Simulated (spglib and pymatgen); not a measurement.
FeHO₂ in Pmn2₁

Space group Pmn2₁ (No. 31); a = 3.0601 Å, b = 4.4845 Å, c = 5.0432 Å, α = 90.00°, β = 90.00°, γ = 90.00°

```tsv
atom	site	symmetry	x	y	z
Fe	2a	m..	0.0000	0.7230	0.0102
H	2a	m..	0.0000	0.8139	0.4916
O	2a	m..	0.0000	0.9944	0.3684
O	2a	m..	0.5000	0.4899	0.1616
```

Expand the sites to the full conventional cell.

8 atoms, in fractional coordinates:

```csv
atom,x,y,z
Fe,0.0000,0.7230,0.0102
Fe,0.5000,0.2770,0.5102
H,0.0000,0.8139,0.4916
H,0.5000,0.1861,0.9916
O,0.0000,0.9944,0.3684
O,0.5000,0.0056,0.8684
O,0.0000,0.5101,0.6616
O,0.5000,0.4899,0.1616
```

Structure: Materials Project mp-510670, relaxed with DFT. Analysis: spglib and pymatgen, 0.01 Å.
